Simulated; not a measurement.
A geometry relaxed with PBE0-D4/def2-TZVP, charge 0, multiplicity 1:

```xyz
8

O     -1.9319     0.1393    -0.8189
N     -0.0679    -0.4150     0.4325
C      0.7383     0.3092    -0.2262
H      0.4503     1.1418    -0.8688
H      2.2194    -0.6280     0.3928
O      2.0455     0.1353    -0.1786
C     -1.4281    -0.1925     0.2215
H     -2.0275    -0.3960     1.1243
```

Write the SMILES of this molecule.

`O=C/N=C/O`
